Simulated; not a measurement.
Short convergence ladders for BaF2 (Fm-3m, 3 atoms in the cell)

```
CELL_PARAMETERS angstrom
      0.00000     3.09070     3.09070
      3.09070     0.00000     3.09070
      3.09070     3.09070     0.00000
ATOMIC_POSITIONS crystal
  Ba 0.00000 0.00000 0.00000
  F  0.25000 0.25000 0.25000
  F  0.75000 0.75000 0.75000
```

Base method: PBE (plane waves, PAW).

Base settings: basis.ecutwfc = 420 eV; kpoints.mp_grid.grid = 7 7 7; hamiltonian.xc = pbe; hamiltonian.pseudopotentials = {kind: paw} (the program's default PAW files); scf.occupations.method = fermi_dirac; scf.occupations.width = 0.01 eV.

**Zone-centre phonons against the SCF threshold**

In this ladder: scf.occupations.method = fixed; scf.occupations.width = default; phonons.method = dfpt; phonons.dielectric = true; phonons.rigid_motions = translations.

The mesh stays at the base's, so the ladder's end is converged at best in this setting alone.

ε∞ and Born charges come from denser meshes that the program picks itself.

| scf.convergence.dr2_threshold | largest Born charge (mean of the diagonal) (e) |
|---|---|
| 0.001 eV | 2.681 |
| 1e-05 eV | 2.610 |
| 1e-07 eV | 2.608 |
| 1e-09 eV | 2.608 |
| 1e-11 eV | 2.608 |

Coarsest scf.convergence.dr2_threshold that holds the largest Born charge (mean of the diagonal) within 0.01 e of the last step, with all finer ones: 1e-05 eV; the step before is off by 0.073 e.

**The q mesh of the phonons**

In this ladder: kpoints.mp_grid.grid = 12 12 12; scf.occupations.method = fixed; scf.occupations.width = default; phonons.method = dfpt; phonons.dielectric = true; phonons.rigid_motions = translations.

Thermal sums run over frequencies interpolated from this q mesh.

| phonons.qmesh | zero-point energy (meV/atom) | vibrational free energy at 300 K (meV/atom) |
|---|---|---|
| 1 1 1 | 31.49 | -11.73 |
| 2 2 2 | 33.29 | -16.67 |
| 3 3 3 | 33.16 | -17.65 |
| 4 4 4 | 33.18 | -17.53 |

Coarsest phonons.qmesh that holds the zero-point energy within 1 meV/atom of the last step, with all finer ones: 2 2 2; the step before is off by 1.7 meV/atom.

Coarsest phonons.qmesh that holds the vibrational free energy at 300 K within 1 meV/atom of the last step, with all finer ones: 2 2 2; the step before is off by 5.8 meV/atom.

On the base run: the starting cell has typed, rounded lattice constants, without a prior relaxation at this level. Its lattice was rescaled by up to half a per cent.

Keys are those of the program.
